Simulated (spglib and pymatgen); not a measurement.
Film: TmTe, P6₃/mmc (No. 194), a = b = 4.2487 Å, c = 7.2415 Å, α = β = 90.00°, γ = 120.00°.

Substrate: CaF2, Fm-3m (No. 225), a = b = c = 5.5160 Å, α = β = γ = 90.00°; face (110).

Problem. Find a small coincidence cell for low-index faces of TmTe on CaF2 (110), and its misfit.

Solution. This is not unique; one that fits is lattice matching after Zur and McGill, cells up to 250 Å², about 3 % in length and 1 % in angle, strain as put on the film; geometry alone, chemistry at the interface ignored.

```
film face  film meshes  substrate meshes  area (Å²)  side 1 (Å)  side 2 (Å)  angle (°)  strain 1 (%)  strain 2 (%)
---------  -----------  ----------------  ---------  ----------  ----------  ---------  ------------  ------------
(001)               14                10      215.2       11.03       19.50       90.0          -1.9          +0.2
(100)             none                 –          –           –           –          –             –             –
(110)             none                 –          –           –           –          –             –             –
(101)             none                 –          –           –           –          –             –             –
```

CaF2: The structure is the DFT-relaxed one (GGA, GGA+U or r2SCAN) of Materials Project entry mp-2741.

Structure: Materials Project mp-1094027, relaxed with DFT. Worked out with spglib and pymatgen to 0.01 Å.
